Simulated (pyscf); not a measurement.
Thermochemistry of product channels of HO–Al(Cl)–Cl (SMILES [OH][Al]([Cl])[Cl]) + H• (SMILES [H]) on the doublet surface, in kcal/mol, from ωB97M-D3(BJ)/def2-TZVP energies (ideal gas, 1 atm, RRHO with modes under 100 cm⁻¹ raised to 100, one conformer, R ln 2 for rigid chiral ones). PySCF, gas phase, ωB97X-D3(BJ)/def2-SVP geometries.

```
products                                                                   ΔE  ΔH(298 K)  ΔG(600 K)  ΔG(900 K)
----------------------------------------------------------------------  -----  ---------  ---------  ---------
H₂O (SMILES O) + Al–Cl (SMILES [Al][Cl]) [singlet] + Cl• (SMILES [Cl])  +74.7      +78.8      +59.5      +50.8
[HO–Al–Cl]• (SMILES [OH][Al][Cl]) + HCl (SMILES Cl)                     +14.0      +16.6      +11.1       +9.0
•O–Al(Cl)–Cl (SMILES [O][Al]([Cl])[Cl]) + H₂ (SMILES [H][H])            +18.5      +17.9      +16.6      +16.2
```

These are energies of the channels, which say nothing of barriers. Left out: orbital degeneracy and the spin-orbit lowering of Cl.
